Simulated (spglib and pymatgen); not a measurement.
**RbTeNO3F4 structure problem**

An unreduced description of a crystal follows.

```
RbTeNO3F4
1.0
   -6.08270    -5.29396    -1.54097
   -0.65469    13.62349     0.20756
   14.31752    -6.61168    -4.54070
F N O Rb Te
16 4 12 4 4
Direct
  0.34729   0.61524   0.70370
  0.46949   0.99364   0.12730
  0.21509   0.32564   0.15910
  0.56389   0.24004   0.29880
  0.84089   0.53404   0.99970
  0.33729   0.70404   0.58270
  0.84369   0.78524   0.28670
  0.89909   0.35864   0.99580
  0.78379   0.80134   0.13060
  0.93479   0.39724   0.28240
  0.34339   0.21614   0.57840
  0.34119   0.10314   0.70800
  0.12069   0.07924   0.98760
  0.90079   0.51794   0.15580
  0.78549   0.96064   0.29060
  0.74979   0.92204   0.00400
  0.12659   0.79124   0.81340
  0.04649   0.20594   0.81700
  0.63809   0.11334   0.46940
  0.55799   0.52804   0.47300
  0.86819   0.19404   0.78360
  0.44519   0.03864   0.34810
  0.23609   0.30044   0.35990
  0.83609   0.67824   0.74930
  0.10109   0.66904   0.76080
  0.58349   0.65024   0.52560
  0.64419   0.17764   0.55890
  0.44849   0.01884   0.92650
  0.81639   0.12524   0.50280
  0.04039   0.14164   0.72750
  0.23939   0.28064   0.93830
  0.84849   0.64104   0.53710
  0.02099   0.69654   0.40230
  0.56309   0.74544   0.37700
  0.66359   0.62274   0.88410
  0.12149   0.57384   0.90940
  0.18009   0.07174   0.38480
  0.72039   0.95814   0.90290
  0.96419   0.36114   0.38350
  0.50449   0.24754   0.90160
```

### Question
What is the symmetry of this crystal? Give space group, standard cell and sites.

### Answer
Triclinic, point group -1, Pearson symbol aP40; the primitive cell holds 40 atoms. Sites, in one of the equivalent choices of origin:

Space group P-1 (No. 2); a = 8.2097 Å, b = 8.3675 Å, c = 10.7959 Å, α = 70.61°, β = 89.31°, γ = 71.98°

```csv
atom,site,symmetry,x,y,z
Rb,2i,1,0.8827,0.2591,0.2222
Rb,2i,1,0.4012,0.2338,0.1480
Te,2i,1,0.1801,0.2403,0.5388
Te,2i,1,0.3159,0.7584,0.1705
N,2i,1,0.0159,0.3262,0.8725
N,2i,1,0.5175,0.3298,0.4614
O,2i,1,0.6309,0.3939,0.4125
O,2i,1,0.1489,0.3596,0.8940
O,2i,1,0.0190,0.2049,0.8259
O,2i,1,0.3682,0.3824,0.3918
O,2i,1,0.5363,0.2167,0.5759
O,2i,1,0.1318,0.5843,0.1023
F,2i,1,0.0144,0.8444,0.4248
F,2i,1,0.7323,0.1435,0.0179
F,2i,1,0.0111,0.4395,0.3951
F,2i,1,0.2157,0.1392,0.4016
F,2i,1,0.6909,0.0159,0.3499
F,2i,1,0.1876,0.0126,0.1543
F,2i,1,0.4906,0.5648,0.1213
F,2i,1,0.4948,0.1474,0.8464
```

Coordinates from mp-669474 of the Materials Project (computed, not measured). (spglib and pymatgen; tolerance 0.01 Å.)
